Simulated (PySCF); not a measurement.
Gas-phase reaction: 2 TiCl3OH + 3 H2O2 = 2 Ti(OH)4 + 3 Cl2

Method: PySCF energies (xtb for GFN2) plus ideal-gas RRHO corrections (1 bar). S°(298 K) at PBE0/def2-TZVP differs from the NASA 1993 table for H2O2 (-8 J/mol/K); whether the harmonic model or the table's entry is off was not settled. † marks an energy on the PBE0/def2-TZVP geometry and frequencies; other levels use their own. MP2 freezes the core. 6-31G* has spherical d functions here. All species are closed-shell singlets. No R ln 2 is added for the mirror-image form of H2O2. TiCl3OH, Ti(OH)4: computed as isolated molecules; such fragments, hydroxides, amides, oligomers or adducts are transient or little studied in the gas. MP2 isn't extrapolated to the basis-set limit; its ΔH°(298 K) is -274.8 kJ in def2-SVP and -322.5 kJ in def2-TZVPP. The harmonic model lacks anharmonicity and excited electronic states, which grow with temperature; levels with a mode under 35 cm⁻¹ are left out. Internal rotation in H2O2 is treated as a harmonic vibration of one conformer, which makes the entropy rough. Soft modes under 120 cm⁻¹ make the harmonic entropy rough for TiCl3OH. Warning, point group unlike the PBE0 one: H2O2, TiCl3OH (GFN2-xTB, HF/6-31G*).

ΔH° and ΔS° at 298 K: GFN2-xTB -167 kJ, 33 J/K; HF/6-31G* -379 kJ, -42 J/K; HF/def2-TZVP† -379 kJ, -50 J/K; M06-2X/def2-TZVP† -369 kJ, -50 J/K; MP2/def2-SVP† -275 kJ, -50 J/K.

Q: With the heat capacities included, give log10 K (1 bar) at 800, 1200, 1400, 2000, 2500 K from GFN2-xTB, HF/6-31G*, HF/def2-TZVP†, M06-2X/def2-TZVP†, MP2/def2-SVP†.

A: 
```json
[
 {"T (K)": "800", "GFN2-xTB": "13.5", "HF/6-31G*": "23.3", "HF/def2-TZVP†": "22.8", "M06-2X/def2-TZVP†": "22.2", "MP2/def2-SVP†": "16.0"},
 {"T (K)": "1200", "GFN2-xTB": "10.4", "HF/6-31G*": "15.6", "HF/def2-TZVP†": "15.0", "M06-2X/def2-TZVP†": "14.6", "MP2/def2-SVP†": "10.5"},
 {"T (K)": "1400", "GFN2-xTB": "9.6", "HF/6-31G*": "13.4", "HF/def2-TZVP†": "12.9", "M06-2X/def2-TZVP†": "12.5", "MP2/def2-SVP†": "9.0"},
 {"T (K)": "2000", "GFN2-xTB": "8.2", "HF/6-31G*": "9.6", "HF/def2-TZVP†": "9.0", "M06-2X/def2-TZVP†": "8.7", "MP2/def2-SVP†": "6.3"},
 {"T (K)": "2500", "GFN2-xTB": "7.6", "HF/6-31G*": "7.9", "HF/def2-TZVP†": "7.2", "M06-2X/def2-TZVP†": "7.0", "MP2/def2-SVP†": "5.1"}
]
```
